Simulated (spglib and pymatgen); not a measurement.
# InSnCl₃ structure problem

```
InSnCl3
1.0
    3.98721     2.30201     6.70545
   -3.98721     2.30201     6.70545
    0.00000    -4.60403     6.70545
In Sn Cl
2 2 6
Cartesian
  0.00000   0.00000  17.32602
  0.00000   0.00000   2.79034
  0.00000   0.00000  13.35298
  0.00000   0.00000   6.76338
  2.88155  -0.50410   8.25086
 -2.88155   0.50410  11.86550
 -1.87734  -2.24345   8.25086
  1.87734   2.24345  11.86550
 -1.00422   2.74755   8.25086
  1.00422  -2.74755  11.86550
```

Task: Compute the reciprocal basis b1, b2, b3 (a_i·b_j = 2π δ_ij).

Result: rows in 1/Å:
```
 0.7879   0.4549   0.3123
-0.7879   0.4549   0.3123
 0.0000  -0.9098   0.3123
```

Zone volume 0.6717 Å⁻³.

Task: How many irreducible k-points remain of a Γ-centred 4×4×4 mesh, with time reversal?

Result: 14 of 64.

Coordinates from mp-998567 of the Materials Project (computed, not measured). Worked out with spglib and pymatgen to 0.01 Å.
